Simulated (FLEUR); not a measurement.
FLEUR run on NiAl (P1, 2 atoms in the cell): self-consistent single point.

Computed with PBE, all-electron FLAPW (FLEUR), scalar-relativistic valence in FLEUR.

The change in words: atoms moved at random. Reference geometry:
```xyz
2
Lattice="2.8900 0.0000 0.0000 0.0000 2.8900 0.0000 0.0000 0.0000 2.8900" Properties=species:S:1:pos:R:3 pbc="T T T"
Al     1.4450     1.4450     1.4450
Ni     0.0000     0.0000     0.0000
```

Reference input (self-consistent single point, DFT, PBE, all-electron FLAPW (FLEUR), scalar-relativistic valence): Kmax = 4.6 1/bohr; GmaxXC = 18.4 1/bohr; xcFunctional = pbe; jspins = 1; l_soc = F; mode = gauss; fermiSmearingEnergy = 0.00499791 Htr; mesh (inpgen div1-3) = 9 9 9; inpgen gamma flag = false; Gmax = 18.4 1/bohr; numbands = 0; maxIterBroyd = 99. This run's input differs from it in these lines:

```diff
@@ -10,4 +10,4 @@
 2
-13 0.5000000000 0.5000000000 0.5000000000
-28 0.0000000000 0.0000000000 0.0000000000
+13 0.5094270000 0.4974400000 0.5052450000
+28 -0.0094270000 0.0025600000 -0.0052450000
 
@@ -76,3 +76,3 @@
       <atomGroup species="Aluminum (Al)">
-         <relPos label="                   1">1.000/2.000 1.000/2.000 1.000/2.000</relPos>
+         <relPos label="                   1">-.4905730000 .4974400000 -.4947550000</relPos>
          <force calculate="T" relaxXYZ="TTT"/>
@@ -80,3 +80,3 @@
       <atomGroup species="Nickel (Ni)">
-         <relPos label="                   2">.0000000000 .0000000000 .0000000000</relPos>
+         <relPos label="                   2">-.0094270000 .0025600000 -.0052450000</relPos>
          <force calculate="T" relaxXYZ="TTT"/>
```

Log, with long lists cut:

```
 Iteration:     1   Distance:      17.20714356 me/bohr^3
 Iteration:     2   Distance:      11.33960345 me/bohr^3
 Iteration:     3   Distance:       6.22210276 me/bohr^3
 Iteration:     4   Distance:       4.48416243 me/bohr^3
 Iteration:     5   Distance:       1.95118514 me/bohr^3
   [... 6 lines left out ...]
 Iteration:    12   Distance:       0.00040079 me/bohr^3
 Iteration:    13   Distance:       0.00025108 me/bohr^3
 Iteration:    14   Distance:       0.00007465 me/bohr^3
 Iteration:    15   Distance:       0.00000804 me/bohr^3
 Reset of history
 Run finished successfully
 Stop message:
   Structural relaxation: new displacements generated

[file out, last iteration]
             iter=     16
[...]
          total density-effective poten   -2.7876881450E+03
          total charge density-energy d   -8.2320992323E+01
 Updated energy parameters for spin:           1
[...]
 fermi energy and band-weighting factors:

[...]
FERMIE:
          first approx. to ef    (T=0)  :   0.374894 htr   (energy of the highest occ. eigenvalue)
          number of occ. states  (T=0)  :       3468
          first approx. to seigv (T=0)  :  -8.453201 htr
          sum of weights of occ. states :   9.502058
          sum of semicore charge        :   0.000000 e
          fermi energy=   0.37327 har   work function= -10.15720 ev
          number of valence electrons=  19.00001
   [... lines left out ...]
     k-point=  214
     k-point=  215
     k-point=  216
     k-point=  217
     k-point=  218
     k-point=  219
     k-point=  220
     k-point=  221
     k-point=  222
     k-point=  223
     k-point=  224
     k-point=  225
     k-point=  226
     k-point=  227
     k-point=  228
     k-point=  229
     k-point=  230
     k-point=  231
     k-point=  232
     k-point=  233
     k-point=  234
     k-point=  235
     k-point=  236
     k-point=
```

The run converged in 15 iterations. FLEUR gives forces in its relaxation mode, with a further iteration, so its stop message speaks of a relaxation. Against the reference run the total energy goes up by 6.0 meV/atom and the largest force goes from 0.000 to 0.384 eV/Å.

The starting cell has typed, rounded lattice constants, without a prior relaxation at this level. For this run, on top of that: atoms moved at random. Spin polarisation is off. Values depend on the basis (sphere radii, cutoffs, local orbitals), which need not be converged.

Cost on one core of a shared machine: roughly 10 min.
